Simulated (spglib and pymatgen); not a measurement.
Space group P6₃/mmc (No. 194); a = 4.1883 Å, b = 4.1883 Å, c = 6.7993 Å, α = 90.00°, β = 90.00°, γ = 120.00°

| atom | site | symmetry | x | y | z |
|---|---|---|---|---|---|
| Be | 2a | -3m. | 0.0000 | 0.0000 | 0.0000 |
| Be | 6h | mm2 | 0.3406 | 0.1703 | 0.2500 |
| Fe | 4f | 3m. | 0.3333 | 0.6667 | 0.0615 |

**Question.** Describe the stacking of atomic layers parallel to (100) and the surface mesh of an ideal cut.

**Answer.** Surface mesh 4.188 Å × 6.799 Å, angle 90.0°, area 28.48 Å². The stacking repeats (up to a lateral shift) every 3.627 Å. Layers (atoms within 0.1 Å grouped), per mesh:

| layer | height (Å) | atoms | gap to next (Å) |
|---|---|---|---|
| 1 | 0.02 | Be Fe2 | 0.60 |
| 2 | 0.62 | Be2 | 0.62 |
| 3 | 1.24 | Be2 | 0.62 |
| 4 | 1.85 | Be2 | 0.60 |
| 5 | 2.45 | Fe2 Be | 1.19 |

Structure: Materials Project mp-2225, relaxed with DFT. Analysis: spglib and pymatgen, 0.01 Å.
